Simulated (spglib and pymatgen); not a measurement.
```cif
data_Br12Cs4
_chemical_formula_sum 'Cs4 Br12'
_space_group_name_H-M_alt 'Pnma'
_space_group_IT_number 62
_space_group_name_Hall '-P 2ac 2n'
_cell_length_a 10.05640
_cell_length_b 6.63864
_cell_length_c 9.68423
_cell_angle_alpha 90.000
_cell_angle_beta 90.000
_cell_angle_gamma 90.000
loop_
_atom_site_label
_atom_site_type_symbol
_atom_site_symmetry_multiplicity
_atom_site_Wyckoff_symbol
_atom_site_fract_x
_atom_site_fract_y
_atom_site_fract_z
_atom_site_occupancy
Cs1 Cs 4 c 0.18474 0.25000 0.45842 1
Br1 Br 4 c 0.32375 0.25000 0.11667 1
Br2 Br 4 c 0.12487 0.25000 0.93689 1
Br3 Br 4 c 0.05800 0.75000 0.23859 1
```

Q: List the strongest reflections for Cu Kα radiation (λ = 1.54184 Å).

A: Simulated powder pattern, Cu Kα, λ = 1.54184 Å (kinematic, ideal powder, no thermal factors, no anomalous dispersion; the 30 strongest lines at most, above 1 %, up to 2θ = 90°):

```json
[
 {"2θ (°)": "17.64", "I/Imax (%)": "11", "hkl": "(200)"},
 {"2θ (°)": "18.32", "I/Imax (%)": "17", "hkl": "(002)"},
 {"2θ (°)": "24.03", "I/Imax (%)": "51", "hkl": "(211)"},
 {"2θ (°)": "24.41", "I/Imax (%)": "47", "hkl": "(112)"},
 {"2θ (°)": "25.54", "I/Imax (%)": "33", "hkl": "(202)"},
 {"2θ (°)": "26.86", "I/Imax (%)": "100", "hkl": "(020)"},
 {"2θ (°)": "28.17", "I/Imax (%)": "20", "hkl": "(301)"},
 {"2θ (°)": "28.92", "I/Imax (%)": "82", "hkl": "(212)"},
 {"2θ (°)": "30.80", "I/Imax (%)": "26", "hkl": "(013)"},
 {"2θ (°)": "31.29", "I/Imax (%)": "12", "hkl": "(311)"},
 {"2θ (°)": "32.09", "I/Imax (%)": "18", "hkl": "(113)"},
 {"2θ (°)": "32.97", "I/Imax (%)": "11", "hkl": "(203)"},
 {"2θ (°)": "35.26", "I/Imax (%)": "43", "hkl": "(312)"},
 {"2θ (°)": "37.40", "I/Imax (%)": "23", "hkl": "(222)"},
 {"2θ (°)": "38.24", "I/Imax (%)": "13", "hkl": "(104)"},
 {"2θ (°)": "38.28", "I/Imax (%)": "9.4", "hkl": "(410)"},
 {"2θ (°)": "39.32", "I/Imax (%)": "16", "hkl": "(321)"},
 {"2θ (°)": "43.03", "I/Imax (%)": "10", "hkl": "(223)"},
 {"2θ (°)": "46.09", "I/Imax (%)": "14", "hkl": "(501)"},
 {"2θ (°)": "47.35", "I/Imax (%)": "14", "hkl": "(124)"},
 {"2θ (°)": "48.36", "I/Imax (%)": "20", "hkl": "(314)"},
 {"2θ (°)": "48.73", "I/Imax (%)": "19", "hkl": "(232)"},
 {"2θ (°)": "53.07", "I/Imax (%)": "13", "hkl": "(332)"},
 {"2θ (°)": "54.15", "I/Imax (%)": "17", "hkl": "(521)"},
 {"2θ (°)": "54.40", "I/Imax (%)": "19", "hkl": "(414)"},
 {"2θ (°)": "55.36", "I/Imax (%)": "13", "hkl": "(040)"},
 {"2θ (°)": "63.34", "I/Imax (%)": "8.8", "hkl": "(334)"},
 {"2θ (°)": "64.91", "I/Imax (%)": "11", "hkl": "(126)"},
 {"2θ (°)": "68.50", "I/Imax (%)": "9.3", "hkl": "(434)"},
 {"2θ (°)": "83.87", "I/Imax (%)": "10", "hkl": "(813)"}
]
```

Coordinates from mp-27641 of the Materials Project (computed, not measured). (spglib and pymatgen; tolerance 0.01 Å.)
